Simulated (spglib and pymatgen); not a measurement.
## Ag$_{3}$Au structure problem

Here is the system:

```xyz
4
Lattice="-2.0595 2.0595 4.0976 2.0595 -2.0595 4.0976 2.0595 2.0595 -4.0976" Properties=species:S:1:pos:R:3 pbc="T T T"
Ag     0.0000     2.0595     2.0488
Ag     2.0595     0.0000     2.0488
Ag     0.0000     0.0000     4.0976
Au     0.0000     0.0000     0.0000
```

Task: Find the space group, the conventional cell and the occupied Wyckoff positions.

Result: Tetragonal, point group 4/mmm, Pearson symbol tI8; the primitive cell holds 4 atoms. Sites, in one of the equivalent choices of origin:

Space group I4/mmm (No. 139); a = b = 4.1190 Å, c = 8.1952 Å, α = β = γ = 90.00°

| atom | site | symmetry | x | y | z |
|---|---|---|---|---|---|
| Ag | 4d | -4m2 | 0.0000 | 0.5000 | 0.2500 |
| Ag | 2b | 4/mmm | 0.0000 | 0.0000 | 0.5000 |
| Au | 2a | 4/mmm | 0.0000 | 0.0000 | 0.0000 |

Coordinates from mp-1183214 of the Materials Project (computed, not measured). (spglib and pymatgen; tolerance 0.01 Å.)
